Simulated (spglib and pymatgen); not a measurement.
A powder of Pr5Si3 is tetragonal.

Simulated powder pattern, Cu Kα1, λ = 1.54056 Å (kinematic, ideal powder, no thermal factors, no anomalous dispersion; the 18 strongest lines at most, above 1 %, up to 2θ = 90°):

```json
[
 {"2θ (°)": "20.36", "I/Imax (%)": "9.7"},
 {"2θ (°)": "22.51", "I/Imax (%)": "10"},
 {"2θ (°)": "25.91", "I/Imax (%)": "23"},
 {"2θ (°)": "26.02", "I/Imax (%)": "42"},
 {"2θ (°)": "30.18", "I/Imax (%)": "18"},
 {"2θ (°)": "31.79", "I/Imax (%)": "100"},
 {"2θ (°)": "32.05", "I/Imax (%)": "22"},
 {"2θ (°)": "34.27", "I/Imax (%)": "57"},
 {"2θ (°)": "35.95", "I/Imax (%)": "41"},
 {"2θ (°)": "38.67", "I/Imax (%)": "15"},
 {"2θ (°)": "47.92", "I/Imax (%)": "18"},
 {"2θ (°)": "51.58", "I/Imax (%)": "31"},
 {"2θ (°)": "52.67", "I/Imax (%)": "18"},
 {"2θ (°)": "53.82", "I/Imax (%)": "13"},
 {"2θ (°)": "55.96", "I/Imax (%)": "23"},
 {"2θ (°)": "65.96", "I/Imax (%)": "10"},
 {"2θ (°)": "67.80", "I/Imax (%)": "17"},
 {"2θ (°)": "69.37", "I/Imax (%)": "10"}
]
```

**Question.** What lattice and cell parameters give these lines?

**Answer.** Centring I, a = b = 7.8932 Å, c = 13.9592 Å, α = β = γ = 90.00°. Lines: 20.36° (112), 22.51° (200), 25.91° (202), 26.02° (211), 30.18° (114), 31.79° (213), 32.05° (220), 34.27° (204), 35.95° (310), 38.67° (006), 47.92° (411), 51.58° (413), 52.67° (217), 53.82° (316), 55.96° (334), 65.96° (514), 67.80° (417), 69.37° (530). The structure behind the pattern has space group I4/mcm (No. 140); the lines alone need not fix it.

Coordinates from mp-1105764 of the Materials Project (computed, not measured). Analysis: spglib and pymatgen, 0.01 Å.
